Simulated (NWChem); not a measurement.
C2H5FSi; SMILES C=C(F)[SiH3]

```xyz
9

C     -1.1902    -1.2885     0.0000
C     -0.0741    -0.5399     0.0000
F      1.1448    -1.1457     0.0000
Si     0.0298     1.3523     0.0000
H     -2.1767    -0.8048     0.0000
H     -1.1368    -2.3889     0.0000
H     -1.3659     1.9064     0.0000
H      0.7729     1.8178    -1.2202
H      0.7729     1.8178     1.2202
```
Atoms are numbered in this order, from 1.

Computed with NWChem. Pople sets run with spherical d functions. Medium grid unless said otherwise, to which SCAN and Minnesota functionals are sensitive. The geometry was optimised at PBE-D3(BJ)/def2-SVP. Total energies of different functionals are on different scales.

```tsv
level	energy (Ha)	highest occupied level (eV)	orbital gap (eV)	dipole (D)
B3LYP/6-31G*	-468.5104	-7.15	6.95	1.21
PBE/6-31G*	-468.1290	-6.15	5.16	1.04
M06-2X/6-31G*	-468.3832	-8.70	9.61	1.33
N12/6-31G*	-468.4015	-6.00	5.19	1.21
MN15/6-31G*	-468.1663	-8.15	8.71	1.28
PW6B95/6-31G*	-468.9514	-7.53	7.57	1.28
Hartree-Fock/6-31G*	-466.9543	-10.19	13.94	1.63
r2SCAN0/6-31G*	-468.3418	-7.65	7.68	1.32
MPW1K/6-31G*	-468.4449	-8.39	9.00	1.39
```
